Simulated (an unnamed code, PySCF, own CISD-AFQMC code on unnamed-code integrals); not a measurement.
C2H2, SMILES `[C]=C` (lower singlet) (charge 0, multiplicity 1). This singlet lies 2.06 eV below the relaxed triplet at the level B3LYP-D3(BJ)/def2-TZVP (PySCF).

Cartesian coordinates (Å):
SMILES: [C]=C
```xyz
4

C      1.2326    -0.1654    -0.0162
C     -0.0467     0.0063     0.0006
H     -0.4681     1.0084     0.0244
H     -0.7178    -0.8492    -0.0088
```
Charge 0, multiplicity 1.

Frozen-core energies in cc-pVDZ from the unnamed code at a geometry from B3LYP-D3(BJ)/def2-TZVP; the HF reference has <S^2> = 0.00 (restricted, and unstable towards unrestricted orbitals) and the T1 diagnostic is 0.016.

```
level                                                                             energy (Ha)  difference from CCSDTQ (mHa)
--------------------------------------------------------------------------------  -----------  ----------------------------
HF                                                                                  -76.77333                        271.44
MP2                                                                                 -77.00263                         42.13
CCSD                                                                                -77.03386                         10.91
CCSD(T)                                                                             -77.04322                          1.54
CCSDT                                                                               -77.04415                          0.61
CCSDT(Q)                                                                            -77.04478                         -0.01
phaseless AFQMC, CISD trial (own CISD-AFQMC code on the unnamed code integrals; ±0.40 mHa)    -77.04458                          0.19
CCSDTQ                                                                              -77.04477                          0.00
```
